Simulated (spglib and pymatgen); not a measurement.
Film: LaAl3Au, I4mm (No. 107), a = b = 4.3629 Å, c = 10.9219 Å, α = β = γ = 90.00°.

Substrate: Cu, Fm-3m (No. 225), a = b = c = 3.5774 Å, α = β = γ = 90.00°; face (001).

Task: How well do low-index faces of LaAl3Au match Cu (001)? Give a small common cell within about 3 % in length and 1 % in angle.

Result: Several could match; the one computed here: lattice matching after Zur and McGill, cells up to 250 Å², about 3 % in length and 1 % in angle, strain as put on the film; geometry alone, chemistry at the interface ignored.

```tsv
film face	film meshes	substrate meshes	area (Å²)	side 1 (Å)	side 2 (Å)	angle (°)	strain 1 (%)	strain 2 (%)
(001)	8	25	160.0	12.65	12.65	90.0	+2.5	+2.5
(100)	4	30	192.0	10.73	17.89	90.0	-1.7	+2.5
(110)	5	27	172.8	10.73	16.97	71.6	-0.1	+3.0
(101)	7	28	179.2	12.65	14.31	81.9	+2.1	-2.3
```

Cu: Structure: Materials Project mp-30, relaxed with DFT.

Structure: Materials Project mp-1069603, relaxed with DFT. Worked out with spglib and pymatgen to 0.01 Å.
